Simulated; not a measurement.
Worked example: self-consistent single point of Cr (P4/nmm, 2 atoms in the cell) in the unnamed code

Computed with PBE (plane waves, PAW; the unnamed code).

The input file:

Input for the unnamed code:
```yaml
crystal:
  lattice:
    - [2.87136000, 0.00000000, 0.00000000]
    - [0.00000000, 2.87136000, 0.00000000]
    - [0.00000000, 0.00000000, 2.87136000]
  atoms:
    - { symbol: Cr, position_ang: [0.00000000, 0.00000000, 0.04999899], spin: 1.5 }
    - { symbol: Cr, position_ang: [1.43568000, 1.43568000, 1.43568000], spin: -1.5 }
basis:
  ecutwfc: 30.9 Ry
kpoints:
  mp_grid:
    grid: [9, 9, 9]
hamiltonian:
  xc: pbe
  pseudopotentials:
    kind: paw
magnetization:
  spin_polarized: true
scf:
  occupations:
    method: fermi_dirac
    width: 0.0073 Ry
output:
  forces: true
  eigenvalues: true
  stress: true
```

Output (repeated stretches shortened):

```
WARN dft: RAYON_NUM_THREADS=1 ignored (pool sized by the plan → 1); use --threads N
Pseudopotentials: kind: paw
Pseudopotential: Cr, paw, valence charge 14
Crystal: 2 atoms, lattice volume = 23.674 Å³
Basis set: ecut = 420.4159175005146 eV, 461 PW (Γ), exchange–correlation on 40×40×40 points (8 copies of the dense FFT grid, shifted against one another)
Bands: 20, of which v1, the nominal top of the filled ones, is band 14 counted from 1 (13 counted from 0)
Symmetry: 8 space group operations
Space group: P4mm (ITA 99), of the structure as read, at distance tolerance 2.9e-5 Å
Magnetic group: BNS 129.413 (UNI 1073), of the structure as read, at distance tolerance 2.9e-5 Å
k-points: 75 of 729 (time reversal used)
Initial density: superposition of atomic densities (chi_scale 0.1, normalization cell)
Starting moments: Σ|m| = 3 μB on 2 of 2 sites
Starting magnetic order: antiferromagnet; an inversion exchanges its spin sublattices: spin-degenerate at every k-point
Initial wavefunctions: pseudopotential atomic-orbital guess
Eigensolver: davidson
Functional: x = pbe(κ = 0.804, μ = 0.2195149727645171), c = pbe(β = 0.06672455060314922)
SCF iter   1: F=—  HF=-6760.712841 eV  |F-HF|=—  |Δ(HF+E_count)|=         —  Δρ=1.51e-1 (↑1.51e-1 ↓1.51e-1)  dr2=1.12e1  dr2_m=1.85e0  M=-0.000 μB ∫|m|=0.593 μB  β_m=0.30  ethr=3.10e-3  ⟨swp⟩=3.5  Hψ=10256  notcnv=0
Mixer restart at iter 1: flushing history
all-band conjugate gradients solve this SCF's bands
preconditioner: auto → none
SCF iter   2: F=—  HF=-6756.877054 eV  |F-HF|=—  |Δ(HF+E_count)|=    3.84e0  Δρ=8.27e-2 (↑8.27e-2 ↓8.27e-2)  dr2=3.49e0  dr2_m=5.65e-1  M=0.000 μB ∫|m|=0.862 μB  β_m=0.46  ethr=3.10e-3  ⟨swp⟩=2.0  Hψ=6903  notcnv=0
SCF iter   3: F=—  HF=-6755.478478 eV  |F-HF|=—  |Δ(HF+E_count)|=    1.40e0  Δρ=2.15e-2 (↑2.15e-2 ↓2.15e-2)  dr2=5.17e-2  dr2_m=6.01e-2  M=-0.000 μB ∫|m|=1.548 μB  β_m=0.61  ethr=3.10e-3  ⟨swp⟩=2.3  Hψ=6240  notcnv=0
SCF iter   4: F=—  HF=-6755.497700 eV  |F-HF|=—  |Δ(HF+E_count)|=   1.92e-2  Δρ=1.65e-2 (↑1.65e-2 ↓1.65e-2)  dr2=3.39e-2  dr2_m=4.43e-2  M=0.000 μB ∫|m|=1.814 μB  β_m=0.75  ethr=1.85e-4  ⟨swp⟩=3.0  Hψ=7118  notcnv=0
SCF iter   5: F=—  HF=-6755.501886 eV  |F-HF|=—  |Δ(HF+E_count)|=   4.19e-3  Δρ=6.77e-3 (↑6.59e-3 ↓6.77e-3)  dr2=1.02e-3  dr2_m=9.27e-3  M=-0.000 μB ∫|m|=1.937 μB  β_m=0.82  ethr=1.21e-4  ⟨swp⟩=2.1  Hψ=5162  notcnv=0
SCF iter   6: F=—  HF=-6755.501597 eV  |F-HF|=—  |Δ(HF+E_count)|=   2.89e-4  Δρ=3.87e-3 (↑3.87e-3 ↓3.15e-3)  dr2=1.52e-4  dr2_m=2.67e-3  M=0.000 μB ∫|m|=2.019 μB  β_m=0.91  ethr=3.63e-6  ⟨swp⟩=2.1  Hψ=4887  notcnv=0
SCF iter   7: F=—  HF=-6755.501908 eV  |F-HF|=—  |Δ(HF+E_count)|=   3.11e-4  Δρ=4.05e-3 (↑6.43e-4 ↓4.05e-3)  dr2=5.19e-3  dr2_m=7.49e-4  M=-0.002 μB ∫|m|=2.075 μB  β_m=0.60  ethr=5.43e-7  ⟨swp⟩=2.5  Hψ=5705  notcnv=0
SCF iter   8: F=—  HF=-6755.501499 eV  |F-HF|=—  |Δ(HF+E_count)|=   4.09e-4  Δρ=1.00e-3 (↑1.00e-3 ↓6.56e-4)  dr2=3.77e-5  dr2_m=1.48e-4  M=0.000 μB ∫|m|=2.105 μB  β_m=0.59  ethr=5.43e-7  ⟨swp⟩=2.3  Hψ=5352  notcnv=0
SCF iter   9: F=—  HF=-6755.501496 eV  |F-HF|=—  |Δ(HF+E_count)|=   3.84e-6  Δρ=1.45e-4 (↑6.84e-5 ↓1.45e-4)  dr2=9.57e-6  dr2_m=9.58e-7  M=-0.000 μB ∫|m|=2.126 μB  β_m=0.64  ethr=1.35e-7  ⟨swp⟩=2.0  Hψ=4544  notcnv=0
SCF iter  10: F=—  HF=-6755.501487 eV  |F-HF|=—  |Δ(HF+E_count)|=   8.72e-6  Δρ=2.95e-5 (↑2.87e-5 ↓2.95e-5)  dr2=3.62e-8  dr2_m=1.66e-7  M=-0.000 μB ∫|m|=2.127 μB  β_m=0.82  ethr=3.42e-8  ⟨swp⟩=1.7  Hψ=3520  notcnv=0
SCF iter  11: F=—  HF=-6755.501487 eV  |F-HF|=—  |Δ(HF+E_count)|=   1.90e-7  Δρ=1.03e-5 (↑2.96e-6 ↓1.03e-5)  dr2=3.05e-8  dr2_m=6.45e-9  M=0.000 μB ∫|m|=2.127 μB  β_m=0.89  ethr=1.29e-10  ⟨swp⟩=2.0  Hψ=5276  notcnv=0
SCF iter  12: F=—  HF=-6755.501487 eV  |F-HF|=—  |Δ(HF+E_count)|=   2.40e-9  Δρ=4.78e-6 (↑1.85e-6 ↓4.78e-6)  dr2=2.82e-9  dr2_m=2.21e-9  M=0.000 μB ∫|m|=2.127 μB  β_m=0.89  ethr=1.09e-10  ⟨swp⟩=1.5  Hψ=3453  notcnv=0
SCF iter  13: F=-6755.501487 eV  HF=-6755.501487 eV  |F-HF|=1.08e-9  |Δ(HF+E_count)|=  3.75e-10  Δρ=1.22e-6 (↑1.22e-6 ↓7.31e-7)  dr2=1.14e-9  dr2_m=1.54e-11  M=0.000 μB ∫|m|=2.127 μB  ethr=1.01e-11  ⟨swp⟩=1.1  Hψ=7698  notcnv=0
SCF 1 converged in 13 iterations: F = -6755.501487 eV  dr2 = 1.14e-9
SCF converged after 13 iterations
Magnetization: 0.0000 μB (14.0000 up, 14.0000 down)
Absolute magnetization: 2.1272 μB (∫|ρ↑−ρ↓|, with the PAW one-centre terms)
Spin contamination: 0.4296 ħ² per cell (⟨S²⟩ above its minimum at these occupations)
Per-site moments (μB) at R_I (Å): [(0.9873458199476295, 1.0139839017346581), (-0.9873445645301524, 1.0139839017346581)]
Free energy (F): -6755.501487 eV
Harris-Foulkes:  -6755.501487 eV  (|F-HF|=1.08e-9)
Internal energy: -6755.469852 eV  (E = F + TS)
E sigma→0 (E₀):  -6755.485669 eV
Entropy (-TS):   -0.031635 eV (-15.818 meV/atom)
Fermi energy:    18.888874 eV
--- Per-component energies (eV) ---
  E_band       = -301.690365
  E_kinetic    = 686.102500
  E_local      = -2395.868173  (includes V_loc(G=0)·N_el)
  E_nonlocal   = 157.475827
  E_hartree    = 1043.429206
  E_xc         = -280.136943
  E_vxc        = -357.401880  (∫ρ·V_xc dr)
  E_paw        = -2390.004358  (= ΣΔE_a)
  E_vpaw       = -478.857676  (= ΣTr[D̂ρ^β])
  E_aug_tail   = 0.000700  (compensation charges beyond the density's cutoff)
  E_ewald      = -3576.468611
  E_smearing   = -0.031635  (= −TS)
  E_closure    = 0.000000  (closes the sum)
  Σ components = -6755.501487   (vs F -6755.501487, Δ=0.00e0)
--- Forces (eV/Å), atoms counted from 1 ---
  atom   1  Cr     0.00000000     0.00000000    -0.27996733
  atom   2  Cr    -0.00000000     0.00000000     0.27996540
  max |Σ_I F_I| component: 1.94e-6 eV/Å
--- Stress (GPa, compression-positive) ---
       -1.340417       0.000000       0.000000
        0.000000      -1.340417       0.000000
       -0.000000       0.000000      -1.372221
  P = ⅓ Tr σ = -1.3510 GPa (-13.510 kbar)
  The stress holds the Pulay correction. Without it, at fixed plane waves, as pw.x and ABINIT print it: P = -1.4405 GPa
--- Band table (eV; the first three rows and the last of 150) ---
  k-point 0 ↑: bands = ["-53.2703", "-52.1553", "-24.5957", "-24.5957", "-24.5952", "-23.3893", "-23.3873", "-23.3873", "11.0953", "14.7338", "14.7472", "18.0050", "18.0200", "18.0200", "20.1099", "20.1367", "21.4668", "21.4668", "21.4831", "29.2660"]
  k-point 1 ↑: bands = ["-53.2660", "-52.1564", "-24.6050", "-24.5862", "-24.5862", "-23.4170", "-23.3947", "-23.3947", "11.3598", "14.8697", "14.8912", "18.0027", "18.0027", "18.0888", "19.9535", "20.1796", "21.1369", "21.1369", "21.3801", "28.0879"]
  k-point 2 ↑: bands = ["-53.2551", "-52.1592", "-24.6289", "-24.5616", "-24.5616", "-23.4875", "-23.4141", "-23.4141", "12.1147", "15.2392", "15.2662", "17.9775", "17.9775", "18.3281", "19.4351", "20.3678", "20.4042", "20.4042", "21.0918", "25.7845"]
  k-point 74 ↓: bands = ["-53.2044", "-52.1363", "-24.6620", "-24.6478", "-24.6451", "-23.5896", "-23.5859", "-23.5709", "16.1723", "16.3294", "16.3315", "16.9995", "17.0305", "17.0413", "20.0848", "20.0856", "20.8750", "20.8757", "26.8266", "28.0929"]
```

The run converged in 13 iterations.

The starting cell has typed, rounded lattice constants, without a prior relaxation at this level. Its lattice was rescaled by up to half a per cent. One atom was moved a little off its site on purpose. The magnetic order is the one reached from the typed start; others were not searched systematically. The unnamed code's pressure includes its estimate of the finite-basis (Pulay) stress.
